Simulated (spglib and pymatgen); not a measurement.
```yaml
crystal:
  lattice:
    - [4.08122, 0.00000, 0.00000]
    - [0.00000, 4.08122, 0.00000]
    - [0.00000, 0.00000, 7.92794]
  atoms:
    - { symbol: Sm, position: [0.00000, 0.50000, 0.34812] }
    - { symbol: Sm, position: [0.50000, 0.00000, 0.65188] }
    - { symbol: Ti, position: [0.50000, 0.50000, 0.00000] }
    - { symbol: Ti, position: [0.00000, 0.00000, 0.00000] }
    - { symbol: Ge, position: [0.50000, 0.00000, 0.23225] }
    - { symbol: Ge, position: [0.00000, 0.50000, 0.76775] }
```

Task: Compute the reciprocal basis b1, b2, b3 (a_i·b_j = 2π δ_ij).

Result: rows in 1/Å:
```
1.5395  0.0000  0.0000
0.0000  1.5395  0.0000
0.0000  0.0000  0.7925
```

Zone volume 1.878 Å⁻³.

Task: How many irreducible k-points remain of a Γ-centred 8×8×4 mesh, with time reversal?

Result: 45 of 256.

Structure: Materials Project mp-5919, relaxed with DFT. (spglib and pymatgen; tolerance 0.01 Å.)
